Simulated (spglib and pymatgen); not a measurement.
# HoAgSn structure problem

Given:

```xyz
6
Lattice="4.6872 0.0000 0.0000 -2.3436 4.0593 0.0000 0.0000 0.0000 7.3827" Properties=species:S:1:pos:R:3 pbc="T T T"
Ho     0.0000     0.0000     5.3645
Ho     0.0000     0.0000     1.6732
Ag     2.3436     1.3531     4.0150
Ag     0.0000     2.7062     0.3237
Sn     0.0000     2.7062     3.2965
Sn     2.3436     1.3531     6.9878
```

Task: What is the symmetry of this crystal? Give space group, standard cell and sites.

Result: Hexagonal, point group 6mm, Pearson symbol hP6; the primitive cell holds 6 atoms. Sites, in one of the equivalent choices of origin:

Space group P6₃mc (No. 186); a = b = 4.6872 Å, c = 7.3827 Å, α = β = 90.00°, γ = 120.00°

| atom | site | symmetry | x | y | z |
|---|---|---|---|---|---|
| Ho | 2a | 3m. | 0.0000 | 0.0000 | 0.2266 |
| Ag | 2b | 3m. | 0.3333 | 0.6667 | 0.0438 |
| Sn | 2b | 3m. | 0.3333 | 0.6667 | 0.4465 |

Coordinates from mp-4311 of the Materials Project (computed, not measured). Worked out with spglib and pymatgen to 0.01 Å.
